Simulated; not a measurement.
HNa, triplet, at the geometry of the source list (a higher spin typed on purpose: for a closed-shell molecule this is an excited state); CAM-B3LYP/pcseg-1.

Here is a job for the program.
Input for the program:
```yaml
crystal:
  periodic: [false, false, false]
  atoms:
    - {symbol: Na, position_ang: [0.43450000, 0.13180000, -0.63540000]}
    - {symbol: H, position_ang: [-0.43450000, -0.13180000, 0.63540000]}
basis:
  gaussian:
    orbitals: pcseg-1.json
    final_grid: {core_spheres: 14, valence_spheres: 28, degree: 59}
hamiltonian:
  xc: cam_b3lyp
magnetization: {spin_polarized: true, initial_magnetization: 2}
```
The basis file holds pcseg-1 in the JSON format of the Basis Set Exchange.

Question: Write the output that the program gives for this input, abridged.

Answer: 
```
Functional definition: CAM-B3LYP
143 factors; integrals over basis functions are off by at most 3.4e-4 eV
75 factors; integrals over basis functions are off by at most 5.2e-5 eV
mean field evaluation 1: about -4427.2999 eV, gradient 2.0e0 eV
mean field evaluation 2: about -4427.3774 eV, gradient 4.3e-1 eV
mean field evaluation 4: about -4427.3846 eV, gradient 7.6e-2 eV
mean field evaluation 8: about -4427.3848 eV, gradient 9.8e-4 eV
mean field -4427.38482491 eV, -162.7033913261 hartree, gradient 3.4e-5 eV, S^2 2.000041; 0 other end points of the search recorded, 0 dependent functions left out
reference -4427.38491608 eV, -162.7033946767 hartree; 7, 5 occupied and 8, 10 virtual orbitals, 143 factors
Total energy: -4427.38491608 eV, -162.7033946767 hartree
```
